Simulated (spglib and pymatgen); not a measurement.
```cif
data_Li4N8Nb4
_chemical_formula_sum 'Li4 Nb4 N8'
_space_group_name_H-M_alt 'Pnma'
_space_group_IT_number 62
_space_group_name_Hall '-P 2ac 2n'
_cell_length_a 6.13354
_cell_length_b 4.24402
_cell_length_c 7.36251
_cell_angle_alpha 90.000
_cell_angle_beta 90.000
_cell_angle_gamma 90.000
loop_
_space_group_symop_operation_xyz
  'x, y, z'
  '-x, -y, -z'
  '-x+1/2, -y, z+1/2'
  'x+1/2, y, -z+1/2'
  'x+1/2, -y+1/2, -z+1/2'
  '-x+1/2, y+1/2, z+1/2'
  '-x, y+1/2, -z'
  'x, -y+1/2, z'
loop_
_atom_site_label
_atom_site_type_symbol
_atom_site_symmetry_multiplicity
_atom_site_Wyckoff_symbol
_atom_site_fract_x
_atom_site_fract_y
_atom_site_fract_z
_atom_site_occupancy
Li1 Li 4 c 0.42302 0.25000 0.39241 1
Nb1 Nb 4 c 0.08206 0.75000 0.36552 1
N1 N 4 c 0.08978 0.25000 0.85515 1
N2 N 4 c 0.07975 0.25000 0.39656 1
```

### Question
What layers does a cut along (011) meet, and what is the surface unit cell?

### Answer
Surface mesh 6.134 Å × 8.498 Å, angle 90.0°, area 52.12 Å². The stacking repeats (up to a lateral shift) every 3.677 Å. Layers (atoms within 0.1 Å grouped), per mesh:

```tsv
layer	height (Å)	atoms	gap to next (Å)
1	0.01	Li2 N2	0.90
2	0.91	Nb2 N2	0.81
3	1.72	N2 Nb2	0.90
4	2.62	N2 Li2	1.06
```

Structure: Materials Project mp-1029903, relaxed with DFT. By spglib and pymatgen, symprec 0.01 Å.
